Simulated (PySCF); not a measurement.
Delta-SCF ions had no search for a lower state. Excitations are Tamm–Dancoff values on a coarser integration grid. The basis has no diffuse functions, so Rydberg states are missing or too high.

CH₅B₃, SMILES `BB1BC1` (charge 0, multiplicity 1)

Calculation: CAM-B3LYP-D3(BJ)/def2-TZVP (PySCF).

- HOMO = -8.69 eV
- dipole moment = 1.50 D
- HOMO–LUMO gap = 7.82 eV
- LUMO = -0.87 eV
- S1 excitation (TDA) = 3.94 eV
- S1 oscillator strength = 0.002
- brightest of the four lowest singlets (TDA) = 5.60 eV
- T1 excitation (TDA) = 3.07 eV
- S1–T1 gap (TDA) = 0.87 eV
- vertical ionisation energy (Delta-SCF) = 9.60 eV
- total energy = -115.5015 Ha
- cost = about 120 core-seconds (a rough figure)

```xyz
9

B      1.7839    -0.2155    -0.0969
B      0.1805    -0.4364    -0.0395
B     -1.2995    -0.7493    -0.3289
C     -1.0367     0.6307     0.1936
H      2.5201    -0.8217     0.6187
H      2.2832     0.5387    -0.8752
H     -2.2845    -1.3914    -0.2775
H     -1.8004     1.0122     0.8618
H     -0.3467     1.4326    -0.0561
```
Charge 0, spin multiplicity 1.
